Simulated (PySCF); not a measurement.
CH$_{6}$SSiZn (SMILES C[S][Zn][SiH3]), singlet, geometry from GFN2-xTB (such geometries of metal compounds can be far from the true shape); HF/6-31G, polarisability by finite fields (PySCF).

PySCF was given this input:
```python
from pyscf import gto, scf

mol = gto.M(
    atom='''
Zn    0.317312    0.128480    0.161246
S    -0.267708   -0.589488   -1.999942
C    -2.037450   -0.984816   -1.740964
H    -2.146411   -1.774254   -1.001845
H    -2.408904   -1.332122   -2.700493
H    -2.585414   -0.095925   -1.439384
Si    0.811837    0.835264    2.421634
H     0.185699   -0.030301    3.425232
H     0.332145    2.190228    2.704844
H     2.245840    0.834986    2.716229
''',
    basis='6-31g',
    charge=0,
    spin=0,
    verbose=4,
)

mf = scf.RHF(mol)
mf.conv_tol = 1e-11
mf.kernel()
h0, z, done = mf.get_hcore(), mol.intor('int1e_r')[2], []
def energy(F):
    f = mf.copy()
    f.scf_summary = {}
    f.get_hcore = lambda *a: h0 + F * z
    e = f.kernel(mf.make_rdm1())
    done.append(f.converged)
    return e
F = 0.001
alpha = -(energy(F) + energy(-F) - 2 * mf.e_tot) / F**2
print('alpha_zz =', alpha)
```

What the program printed (banner, timings and long lists left out):

```
PySCF version 2.14.0

[INPUT] verbose = 4
[INPUT] num. atoms = 10
[INPUT] num. electrons = 72
[INPUT] charge = 0
[INPUT] spin (= nelec alpha-beta = 2S) = 0
[INPUT] symmetry False subgroup None
[INPUT] Mole.unit = angstrom
[INPUT] Symbol           X                Y                Z      unit          X                Y                Z       unit  Magmom
[...]
nuclear repulsion = 365.159324191553
number of shells = 42
number of NR pGTOs = 228
number of NR cGTOs = 74
basis = 6-31g
ecp = {}

******** <class 'pyscf.scf.hf.RHF'> ********
method = RHF
initial guess = minao
damping factor = 0
level_shift factor = 0
DIIS = <class 'pyscf.scf.diis.CDIIS'>
diis_start_cycle = 1
diis_space = 8
diis_damp = 0
SCF conv_tol = 1e-11
SCF conv_tol_grad = None
SCF max_cycles = 50
direct_scf = True
direct_scf_tol = 1e-13
Set gradient conv threshold to 3.16228e-06
Initial guess from minao.
init E= -2504.81708897069
[...]
cycle= 1 E= -2505.14827051841  delta_E= -0.331  |g|= 0.337  |ddm|= 2.58
[...]
cycle= 2 E= -2505.19952178203  delta_E= -0.0513  |g|= 0.154  |ddm|= 0.812
[...]
cycle= 3 E= -2505.20740331152  delta_E= -0.00788  |g|= 0.0319  |ddm|= 0.246
[...]
cycle= 4 E= -2505.20815676053  delta_E= -0.000753  |g|= 0.00911  |ddm|= 0.109
[...]
cycle= 5 E= -2505.20818983949  delta_E= -3.31e-05  |g|= 0.00346  |ddm|= 0.0203
[...]
cycle= 6 E= -2505.20819469105  delta_E= -4.85e-06  |g|= 0.00096  |ddm|= 0.00839
[...]
cycle= 7 E= -2505.20819518356  delta_E= -4.93e-07  |g|= 0.000236  |ddm|= 0.00281
[...]
cycle= 8 E= -2505.2081952252  delta_E= -4.16e-08  |g|= 6.29e-05  |ddm|= 0.000818
[...]
cycle= 9 E= -2505.20819522835  delta_E= -3.14e-09  |g|= 1.34e-05  |ddm|= 0.000227
[...]
cycle= 10 E= -2505.20819522856  delta_E= -2.13e-10  |g|= 3.52e-06  |ddm|= 6.01e-05
[...]
cycle= 11 E= -2505.20819522857  delta_E= -1.14e-11  |g|= 8.74e-07  |ddm|= 1.59e-05
[...]
cycle= 12 E= -2505.20819522858  delta_E= -1.09e-11  |g|= 2.5e-07  |ddm|= 3.26e-06
[...]
cycle= 13 E= -2505.20819522857  delta_E= 1.27e-11  |g|= 5.57e-08  |ddm|= 1.04e-06
[...]
cycle= 14 E= -2505.20819522857  delta_E= -4.55e-12  |g|= 1.42e-08  |ddm|= 2.35e-07
[...]
Extra cycle  E= -2505.20819522856  delta_E= 1e-11  |g|= 6.42e-09  |ddm|= 4.6e-08
converged SCF energy = -2505.20819522856

******** <class 'pyscf.scf.hf.RHF'> ********
method = RHF
initial guess = minao
damping factor = 0
level_shift factor = 0
DIIS = <class 'pyscf.scf.diis.CDIIS'>
diis_start_cycle = 1
diis_space = 8
diis_damp = 0
SCF conv_tol = 1e-11
SCF conv_tol_grad = None
SCF max_cycles = 50
direct_scf = True
direct_scf_tol = 1e-13
Overwritten attributes  get_hcore  of <class 'pyscf.scf.hf.RHF'>
Set gradient conv threshold to 3.16228e-06
init E= -2505.20895561482
[...]
cycle= 1 E= -2505.20899818717  delta_E= -4.26e-05  |g|= 0.00241  |ddm|= 0.0223
[...]
cycle= 2 E= -2505.20900296626  delta_E= -4.78e-06  |g|= 0.000899  |ddm|= 0.00729
[...]
cycle= 3 E= -2505.2090038773  delta_E= -9.11e-07  |g|= 0.00043  |ddm|= 0.00316
[...]
cycle= 4 E= -2505.20900405773  delta_E= -1.8e-07  |g|= 8.75e-05  |ddm|= 0.00179
[...]
cycle= 5 E= -2505.20900406606  delta_E= -8.33e-09  |g|= 4.17e-05  |ddm|= 0.000315
[...]
cycle= 6 E= -2505.20900406697  delta_E= -9.06e-10  |g|= 1e-05  |ddm|= 9.22e-05
[...]
cycle= 7 E= -2505.20900406706  delta_E= -9.46e-11  |g|= 3.87e-06  |ddm|= 3.08e-05
[...]
cycle= 8 E= -2505.20900406706  delta_E= -1.82e-12  |g|= 7.99e-07  |ddm|= 1.12e-05
[...]
Extra cycle  E= -2505.20900406707  delta_E= -8.19e-12  |g|= 3.66e-07  |ddm|= 2.07e-06
converged SCF energy = -2505.20900406707

******** <class 'pyscf.scf.hf.RHF'> ********
method = RHF
initial guess = minao
damping factor = 0
level_shift factor = 0
DIIS = <class 'pyscf.scf.diis.CDIIS'>
diis_start_cycle = 1
diis_space = 8
diis_damp = 0
SCF conv_tol = 1e-11
SCF conv_tol_grad = None
SCF max_cycles = 50
direct_scf = True
direct_scf_tol = 1e-13
Set gradient conv threshold to 3.16228e-06
init E= -2505.20743484232
[...]
cycle= 1 E= -2505.20747745057  delta_E= -4.26e-05  |g|= 0.00242  |ddm|= 0.0224
[...]
cycle= 2 E= -2505.20748223597  delta_E= -4.79e-06  |g|= 0.000901  |ddm|= 0.00731
[...]
cycle= 3 E= -2505.20748314568  delta_E= -9.1e-07  |g|= 0.000437  |ddm|= 0.00316
[...]
cycle= 4 E= -2505.20748333144  delta_E= -1.86e-07  |g|= 9.15e-05  |ddm|= 0.00182
[...]
cycle= 5 E= -2505.20748334026  delta_E= -8.82e-09  |g|= 4.64e-05  |ddm|= 0.000318
[...]
cycle= 6 E= -2505.20748334141  delta_E= -1.16e-09  |g|= 1.04e-05  |ddm|= 0.000107
[...]
cycle= 7 E= -2505.20748334152  delta_E= -1.03e-10  |g|= 4.02e-06  |ddm|= 3.47e-05
[...]
cycle= 8 E= -2505.20748334154  delta_E= -1.96e-11  |g|= 8.63e-07  |ddm|= 1.25e-05
[...]
cycle= 9 E= -2505.20748334154  delta_E= 1.36e-12  |g|= 1.68e-07  |ddm|= 3.61e-06
[...]
Extra cycle  E= -2505.20748334154  delta_E= -9.09e-13  |g|= 7.42e-08  |ddm|= 3.85e-07
converged SCF energy = -2505.20748334154
alpha_zz = 96.95148128230358
```
